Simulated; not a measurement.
Calculation: PBE-D3(BJ)/def2-SVP. No frequencies were computed at this level.

Input for the program:
```yaml
crystal:
  periodic: [false, false, false]
  atoms:
    - { symbol: Zr, position_ang: [0.029035, 0.213858, 0.015282] }
    - { symbol: O, position_ang: [-0.783102, 1.891006, -0.306956] }
    - { symbol: H, position_ang: [-1.360324, 2.289489, 0.358746] }
    - { symbol: O, position_ang: [1.872918, 0.273258, 0.429882] }
    - { symbol: H, position_ang: [2.529653, 0.014664, -0.231013] }
    - { symbol: O, position_ang: [-0.839398, -0.528339, 1.52216] }
    - { symbol: H, position_ang: [-0.326963, -0.960492, 2.218984] }
    - { symbol: O, position_ang: [-0.128446, -0.773956, -1.589703] }
    - { symbol: H, position_ang: [-0.707975, -0.45898, -2.296498] }
basis:
  gaussian: { orbitals: def2-svp }
hamiltonian:
  xc: pbe
  dispersion: d3bj
relax:
  max_steps: 150
```

Output:

```
Functional definition: PBE
1082 factors; their error is unknown
mean field evaluation 1: about -9503.3723 eV, gradient 1.1e2 eV
mean field evaluation 2: about -9375.8834 eV, gradient 2.7e2 eV
mean field evaluation 4: about -9525.1504 eV, gradient 1.1e1 eV
mean field evaluation 8: about -9525.4821 eV, gradient 2.4e-1 eV
mean field evaluation 16: about -9525.4569 eV, gradient 3.9e-5 eV
mean field -9525.45693212 eV, -350.0540856689 hartree, gradient 3.9e-5 eV, S^2 0.000000; 0 other end points of the search recorded, 0 dependent functions left out
reference -9525.45701539 eV, -350.0540887291 hartree; 24, 24 occupied and 83, 83 virtual orbitals, 1082 factors
relax step   1: F+E_penalty+E_count = -9525.61087413 eV  Δ(F+E_penalty+E_count) = +0.000e0 eV  max|allowed force component| = 2.188e0 eV/Å  Δτ_max = 0.0000 Å  (26 SCF iters, accepted)
these checks for a lower state are left out or cut short: starts, cluster_reference, orbital_swaps, neighbouring_geometries, increment
1082 factors; their error is unknown
mean field -9525.95498528 eV, -350.0723887847 hartree, gradient 7.6e-6 eV, S^2 0.000000; 0 other end points of the search recorded, 0 dependent functions left out
reference -9525.95507039 eV, -350.0723919127 hartree; 24, 24 occupied and 83, 83 virtual orbitals, 1082 factors
relax step   2: F+E_penalty+E_count = -9526.10214322 eV  Δ(F+E_penalty+E_count) = -4.913e-1 eV  max|allowed force component| = 2.773e-1 eV/Å  Δτ_max = 0.1343 Å  (31 SCF iters, accepted)
these checks for a lower state are left out or cut short: starts, cluster_reference, orbital_swaps, neighbouring_geometries, increment
1082 factors; their error is unknown
mean field evaluation 32: about -9525.9926 eV, gradient 1.5e-5 eV
mean field -9525.99263871 eV, -350.0737725228 hartree, gradient 1.5e-5 eV, S^2 0.000000; 0 other end points of the search recorded, 0 dependent functions left out
reference -9525.99272418 eV, -350.0737756640 hartree; 24, 24 occupied and 83, 83 virtual orbitals, 1082 factors
relax step   3: F+E_penalty+E_count = -9526.13907037 eV  Δ(F+E_penalty+E_count) = -3.693e-2 eV  max|allowed force component| = 3.074e-1 eV/Å  Δτ_max = 0.0371 Å  (26 SCF iters, accepted)
these checks for a lower state are left out or cut short: starts, cluster_reference, orbital_swaps, neighbouring_geometries, increment
1082 factors; their error is unknown
mean field -9526.01837387 eV, -350.0747182727 hartree, gradient 1.8e-5 eV, S^2 0.000000; 0 other end points of the search recorded, 0 dependent functions left out
reference -9526.01846015 eV, -350.0747214435 hartree; 24, 24 occupied and 83, 83 virtual orbitals, 1082 factors
relax step   4: F+E_penalty+E_count = -9526.16245432 eV  Δ(F+E_penalty+E_count) = -2.338e-2 eV  max|allowed force component| = 1.017e0 eV/Å  Δτ_max = 0.1232 Å  (29 SCF iters, accepted)
these checks for a lower state are left out or cut short: starts, cluster_reference, orbital_swaps, neighbouring_geometries, increment
1082 factors; their error is unknown
mean field -9526.12194586 eV, -350.0785244728 hartree, gradient 1.6e-5 eV, S^2 0.000000; 0 other end points of the search recorded, 0 dependent functions left out
reference -9526.12203246 eV, -350.0785276556 hartree; 24, 24 occupied and 83, 83 virtual orbitals, 1082 factors
relax step   5: F+E_penalty+E_count = -9526.26447418 eV  Δ(F+E_penalty+E_count) = -1.020e-1 eV  max|allowed force component| = 9.950e-2 eV/Å  Δτ_max = 0.1999 Å  (30 SCF iters, accepted)
these checks for a lower state are left out or cut short: starts, cluster_reference, orbital_swaps, neighbouring_geometries, increment
1082 factors; their error is unknown
mean field -9526.14039094 eV, -350.0792023172 hartree, gradient 8.0e-5 eV, S^2 0.000000; 0 other end points of the search recorded, 0 dependent functions left out
reference -9526.14047722 eV, -350.0792054879 hartree; 24, 24 occupied and 83, 83 virtual orbitals, 1082 factors
relax step   6: F+E_penalty+E_count = -9526.28225496 eV  Δ(F+E_penalty+E_count) = -1.778e-2 eV  max|allowed force component| = 7.974e-2 eV/Å  Δτ_max = 0.1609 Å  (29 SCF iters, accepted)
these checks for a lower state are left out or cut short: starts, cluster_reference, orbital_swaps, neighbouring_geometries, increment
1082 factors; their error is unknown
mean field -9526.14595898 eV, -350.0794069388 hartree, gradient 5.4e-6 eV, S^2 0.000000; 0 other end points of the search recorded, 0 dependent functions left out
reference -9526.14604487 eV, -350.0794100953 hartree; 24, 24 occupied and 83, 83 virtual orbitals, 1082 factors
relax step   7: F+E_penalty+E_count = -9526.28746693 eV  Δ(F+E_penalty+E_count) = -5.212e-3 eV  max|allowed force component| = 1.471e-2 eV/Å  Δτ_max = 0.0786 Å  (27 SCF iters, accepted)
these checks for a lower state are left out or cut short: starts, cluster_reference, orbital_swaps, neighbouring_geometries, increment
1082 factors; their error is unknown
mean field evaluation 64: about -9525.9789 eV, gradient 1.8e-2 eV
mean field -9525.95582269 eV, -350.0724195593 hartree, gradient 6.9e-5 eV, S^2 0.000000; 0 other end points of the search recorded, 0 dependent functions left out
reference -9525.95591022 eV, -350.0724227756 hartree; 24, 24 occupied and 83, 83 virtual orbitals, 1082 factors
relax step   8: F+E_penalty+E_count = -9526.09657259 eV  Δ(F+E_penalty+E_count) = +1.909e-1 eV  max|allowed force component| = 1.974e0 eV/Å  Δτ_max = 0.1958 Å  (28 SCF iters, rejected (line search))
these checks for a lower state are left out or cut short: starts, cluster_reference, orbital_swaps, neighbouring_geometries, increment
1082 factors; their error is unknown
mean field -9526.14717109 eV, -350.0794514831 hartree, gradient 7.1e-5 eV, S^2 0.000000; 0 other end points of the search recorded, 0 dependent functions left out
reference -9526.14725696 eV, -350.0794546388 hartree; 24, 24 occupied and 83, 83 virtual orbitals, 1082 factors
relax step   9: F+E_penalty+E_count = -9526.28865799 eV  Δ(F+E_penalty+E_count) = -1.191e-3 eV  max|allowed force component| = 3.839e-3 eV/Å  Δτ_max = 0.0368 Å  (23 SCF iters, accepted)
these checks for a lower state are left out or cut short: starts, cluster_reference, orbital_swaps, neighbouring_geometries, increment
1082 factors; their error is unknown
mean field -9526.14698701 eV, -350.0794447182 hartree, gradient 7.2e-5 eV, S^2 0.000000; 0 other end points of the search recorded, 0 dependent functions left out
reference -9526.14707307 eV, -350.0794478809 hartree; 24, 24 occupied and 83, 83 virtual orbitals, 1082 factors
relax step  10: F+E_penalty+E_count = -9526.28838720 eV  Δ(F+E_penalty+E_count) = +2.708e-4 eV  max|allowed force component| = 1.141e-1 eV/Å  Δτ_max = 0.0367 Å  (23 SCF iters, rejected (line search))
these checks for a lower state are left out or cut short: starts, cluster_reference, orbital_swaps, neighbouring_geometries, increment
1082 factors; their error is unknown
mean field -9526.14741118 eV, -350.0794603064 hartree, gradient 3.8e-5 eV, S^2 0.000000; 0 other end points of the search recorded, 0 dependent functions left out
reference -9526.14749711 eV, -350.0794634642 hartree; 24, 24 occupied and 83, 83 virtual orbitals, 1082 factors
relax step  11: F+E_penalty+E_count = -9526.28886662 eV  Δ(F+E_penalty+E_count) = -2.086e-4 eV  max|allowed force component| = 1.278e-2 eV/Å  Δτ_max = 0.0177 Å  (23 SCF iters, accepted)
these checks for a lower state are left out or cut short: starts, cluster_reference, orbital_swaps, neighbouring_geometries, increment
1082 factors; their error is unknown
mean field -9526.14742732 eV, -350.0794608992 hartree, gradient 4.0e-5 eV, S^2 0.000000; 0 other end points of the search recorded, 0 dependent functions left out
reference -9526.14751330 eV, -350.0794640590 hartree; 24, 24 occupied and 83, 83 virtual orbitals, 1082 factors
relax step  12: F+E_penalty+E_count = -9526.28888101 eV  Δ(F+E_penalty+E_count) = -1.439e-5 eV  max|allowed force component| = 3.278e-2 eV/Å  Δτ_max = 0.0088 Å  (23 SCF iters, accepted)
these checks for a lower state are left out or cut short: starts, cluster_reference, orbital_swaps, neighbouring_geometries, increment
1082 factors; their error is unknown
mean field -9526.14748139 eV, -350.0794628862 hartree, gradient 3.9e-5 eV, S^2 0.000000; 0 other end points of the search recorded, 0 dependent functions left out
reference -9526.14756736 eV, -350.0794660457 hartree; 24, 24 occupied and 83, 83 virtual orbitals, 1082 factors
relax step  13: F+E_penalty+E_count = -9526.28894374 eV  Δ(F+E_penalty+E_count) = -6.273e-5 eV  max|allowed force component| = 3.407e-4 eV/Å  Δτ_max = 0.0038 Å  (24 SCF iters, accepted)
1082 factors; their error is unknown
mean field evaluation 96: about -9315.0197 eV, gradient 2.9e2 eV
mean field -9526.14748139 eV, -350.0794628862 hartree, gradient 3.9e-5 eV, S^2 0.000000; 1 other end points of the search recorded, 0 dependent functions left out
reference -9526.14756736 eV, -350.0794660457 hartree; 24, 24 occupied and 83, 83 virtual orbitals, 1082 factors
Total energy: -9526.28902971 eV, -350.0846646914 hartree
Atom 0 at     0.031705     0.217824     0.013434 Å, force    -0.000033    -0.000012    -0.000020 eV/Å
Atom 1 at    -0.759691     1.985746     0.098049 Å, force     0.000253    -0.000202     0.000263 eV/Å
Atom 2 at    -1.153041     2.864958     0.144500 Å, force    -0.000088    -0.000026    -0.000167 eV/Å
Atom 3 at     1.964150     0.372689     0.039779 Å, force    -0.000290     0.000164    -0.000168 eV/Å
Atom 4 at     2.925238     0.450918     0.049131 Å, force     0.000007    -0.000123     0.000133 eV/Å
Atom 5 at    -0.553812    -0.825950     1.538794 Å, force     0.000293    -0.000019    -0.000341 eV/Å
Atom 6 at    -0.841688    -1.347967     2.296766 Å, force    -0.000127     0.000113     0.000122 eV/Å
Atom 7 at    -0.523862    -0.661205    -1.622920 Å, force    -0.000142     0.000172     0.000304 eV/Å
Atom 8 at    -0.803600    -1.096504    -2.436649 Å, force     0.000127    -0.000066    -0.000126 eV/Å
Dipole moment:     0.000057     0.000051     0.000024 e Å
```

Cost: roughly 40 core-seconds.
